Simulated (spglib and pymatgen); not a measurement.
Simulated powder pattern, Cu Kα1, λ = 1.54056 Å (kinematic, ideal powder, no thermal factors, no anomalous dispersion; the 14 strongest lines at most, above 1 %, up to 2θ = 90°):

```
2θ (°)  I/Imax (%)
------  ----------
14.25           25
16.47           12
23.37           13
27.47           16
28.72           95
33.28          100
36.37          7.3
47.78           71
56.71           40
59.48           24
69.89           11
77.24           16
79.64           31
89.09           25
```

Q: To which candidate does the pattern belong?
A) SbSBr, Pna2₁ (No. 33), a = 8.7810 Å, b = 10.2209 Å, c = 4.0141 Å, α = β = γ = 90.00°
B) Rb2SbBr6, Fm-3m (No. 225), a = b = c = 10.7588 Å, α = β = γ = 90.00°
C) Rb2SbCl6, Fm-3m (No. 225), a = b = c = 10.1903 Å, α = β = γ = 90.00°
D) RbSbF6, R-3, hexagonal axes (No. 148), a = b = 7.5491 Å, c = 7.6296 Å, α = β = 90.00°, γ = 120.00°

A: B, Rb2SbBr6, Fm-3m (No. 225), a = b = c = 10.7588 Å, α = β = γ = 90.00°

Other candidates: RbSbF6, DFT-relaxed, Materials Project mp-9821; Rb2SbCl6, DFT-relaxed, Materials Project mp-1207160; SbSBr, DFT-relaxed, Materials Project mp-1103194.

Structure: Materials Project mp-866668, relaxed with DFT. Worked out with spglib and pymatgen to 0.01 Å.
